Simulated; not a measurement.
# 2H-TaOSe monolayer in a perpendicular field, part 2 of 2

Aim: how the 2H-TaOSe monolayer screens a field along its normal, and what the field does to its bands. A positive field points along +c.

Plane-wave DFT, PBE-D3(BJ), built-in PAW.

So far. Step 10 (Relaxing in the field, field 0.1 V/Å): The dipole is 0.00204 e·Å, 0.0227 e·Å from its value without field. Step 11 (Field on, atoms free, field -0.1 V/Å): The dipole is -0.0433 e·Å, -0.0226 e·Å from its value without field.

## Step 12: Response, atoms relaxed

This step: plane-wave DFT, PBE-D3(BJ), built-in PAW; response to a field along the normal, atoms relaxed.

The same analysis on the two relaxed runs holds the ionic part too; their mesh is coarser, so small differences from the held value can come from that.

Numbers from this step:

```
equivalent conductor thickness p/(ε₀AE) : 4.646 Å
distance between the outer atoms        : 2.845 Å
```

The dipole of the cell by applied field:

```csv
applied field (V/Å),dipole of the cell (e·Å)
-0.1000,-0.0433
0.1000,0.00204
```

Table of total moment by applied field:

```csv
applied field (V/Å),total moment (μB)
-0.1000,0.614
0.1000,0.609
```

Local field over the applied field, running mean. From the potentials at -0.1 and 0.1 V/Å; running mean over 2.5 Å. Table of local field over applied field by z:

```csv
z (Å),local field over applied field
4.5,0.999
5.0,0.996
5.5,0.988
6.0,0.966
6.5,0.913
7.0,0.811
7.5,0.628
8.0,0.449
8.5,0.283
9.0,0.187
9.5,0.0471
10.0,-0.103
10.5,-0.0481
11.0,0.107
11.5,0.110
12.0,0.304
12.5,0.623
13.0,0.754
13.5,0.789
14.0,0.931
14.5,0.981
15.0,0.995
15.5,0.999
16.0,1.000
16.5,1.000
```

Electrons, planar mean, per unit field. The induced electron density by z:

```csv
z (Å),induced electron density (e/Å³ per V/Å)
4.05,1.4e-6
4.49,4.1e-6
4.92,1.2e-5
5.36,3.5e-5
5.79,9.6e-5
6.22,2.5e-4
6.66,6.1e-4
7.09,0.00134
7.53,0.00237
7.96,0.00220
8.40,-0.00383
8.83,-0.0188
9.26,0.0203
9.70,0.00134
10.13,-0.0113
10.71,-3.5e-5
11.15,0.0169
11.58,0.0230
12.01,-0.0113
12.45,-0.0133
12.88,-0.00416
13.32,-0.00139
13.75,-4.7e-4
14.18,-1.6e-4
14.62,-5.3e-5
15.05,-1.6e-5
15.49,-5.5e-6
15.92,-9.1e-7
16.36,-1.1e-6
16.79,4.3e-7
```

The induced dipole is that of a conductor 4.65 Å thick.

## Step 13: A changed input

This step: plane-wave DFT, PBE-D3(BJ), built-in PAW.

A run with a changed input: it repeats the earlier run at 0.1 V/Å with scf.convergence.dr2_threshold from 1e-10 to 1e-05.

File input.yaml:

```yaml
crystal:
  lattice:
    - [3.1931525728, 0.0, 0.0]
    - [-1.5965762864, 2.7653512462, 0.0]
    - [0.0, 0.0, 20.8430372539]
  atoms:
    - { symbol: Se, position: [0.3333333333, 0.6666666667, 0.4317988732], spin: 0.02 }
    - { symbol: Ta, position: [0.0, 0.0, 0.5187917447], spin: 0.18 }
    - { symbol: O, position: [0.3333333333, 0.6666666667, 0.5682011268], spin: 0.07 }
magnetization:
  spin_polarized: true
kpoints:
  mp_grid: { grid: [18, 18, 1] }
  band_path:
    path: [[0, 0, 0], [0.5, 0, 0], [0.33333333, 0.33333333, 0], [0, 0, 0]]
    npoints: 16
hamiltonian:
  xc: pbe
  dispersion: d3bj
scf:
  occupations: { method: fermi_dirac, width: 0.05 }
  convergence: { dr2_threshold: 1.0e-05 }
efield:
  axis: 3
  dipole_correction: true
  ramp_position: 0.9218
  ramp_width: 0.131
  amplitude: 0.1
output:
  write_potential: true
  write_density: true
  volumetric_format: npy
```

Launch:

```
> dft run input.yaml --threads 4 --pin off --max-ram 6144MiB --backend cpu --events-out ev --progress --plain --runs-dir out
```

Run time: 9.6 s. Hardware: 4 threads of Intel Xeon Platinum 8375C at 2.90GHz (Ice Lake), shared host; peak memory 0.76 GiB; 37 s of CPU time.

```csv
quantity,this run,earlier run,difference
dipole along the normal (e·Å),0.001185,0.001210,-2.5e-5
total moment (μB),0.6298,0.6299,-3.5e-5
```

Nothing in the table moves by 0.01 in its unit (for the dipole 0.5 % and 5e-5 e·Å). The run took 10 SCF cycles against 13.

The change did no harm here.

## Step 14: The same run with other settings

Another changed input: it repeats the earlier run at 0.1 V/Å with accuracy to high and scf.mixing.preconditioner to kerker_dos.

Edit input.yaml of step 13 so:

```diff
@@ -21,3 +21,4 @@
   occupations: { method: fermi_dirac, width: 0.05 }
-  convergence: { dr2_threshold: 1.0e-05 }
+  convergence: { dr2_threshold: 1.0e-10 }
+  mixing: { preconditioner: kerker_dos }
 efield:
@@ -32 +33,2 @@
   volumetric_format: npy
+accuracy: high
```

Run time: 18 s. Hardware: 4 threads; peak memory 0.77 GiB; 70 s of CPU time.

Numbers from this step:

```yaml
energy_at_zero_smearing: -15971.3692 eV
total_moment: 0.6299 μB
site_moments: 0.01636, 0.1906, 0.07214 μB
dipole_along_the_normal: 0.001206 e·Å
```

Deep bands are left out, so band numbers here count from the lowest band kept and differ from the log's. The electronic bands at the labelled points (eV, zero at the Fermi level; # counts the bands kept):

```csv
point,up #5,up #6,up #7,up #8,down #5,down #6,down #7,down #8
Γ,-0.78,-0.78,0.88,3.16,-0.59,-0.59,1.37,3.42
halfway,-2.48,-1.26,-0.21,2.43,-2.41,-1.12,0.27,2.63
M,-2.25,-1.33,-0.61,2.69,-2.17,-1.26,-0.09,2.97
halfway,-2.86,-2.24,-0.31,2.39,-2.73,-2.16,0.22,2.74
K,-3.94,-2.26,-0.40,2.07,-3.86,-2.19,0.19,2.44
halfway,-2.58,-1.83,-0.26,2.42,-2.50,-1.71,0.22,2.66
Γ,-0.78,-0.78,0.88,3.16,-0.59,-0.59,1.37,3.42
```

```csv
quantity,this run,earlier run,difference
dipole along the normal (e·Å),0.001206,0.001210,-3.7e-6
total moment (μB),0.6299,0.6299,2.7e-6
```

Nothing in the table moves by 0.01 in its unit (for the dipole 0.5 % and 5e-5 e·Å). The run took 43 SCF cycles against 13.

Of the bands kept, 2 cross the Fermi level on this path, both spins counted.

## Step 15: Results

```json
{
  "gap without field": "none",
  "work function, upper face": "5.41 eV",
  "step between the vacuum levels": "0.424 eV",
  "equivalent conductor thickness, atoms held": "4.49 Å",
  "equivalent conductor thickness, atoms relaxed": "4.65 Å"
}
```

The induced dipole equals that of a perfect conductor 4.49 Å thick, while the outer atoms lie 2.84 Å apart. The two faces differ: the vacuum level above lies 0.42 eV higher than the one below. Letting the atoms follow the field adds 0.16 Å to the equivalent conductor thickness: the ionic part of the response. There is no gap over 0.03 eV, with or without the field. For an open d or f shell that can be the fault of a semilocal functional without a Hubbard term. The magnetic order is the one reached from the typed start; other orders were not compared. Spin-orbit coupling is left out, which matters for the bands of elements this heavy.

[Logs are printed without paths, hosts, clocks, repeated set-up lines and the standing remarks that a program may print on its own settings, such as how far it seeks lower states.]

[Hosts, paths, dates, database ids (printed as entryN), source tags and the programs' standing remarks are cut or masked in the printed files.]

[Maps of the electrostatic potential energy from the program leave out the sawtooth potential of an applied field or a dipole correction, so their vacuum need not be flat; planar profiles and work functions include it.]
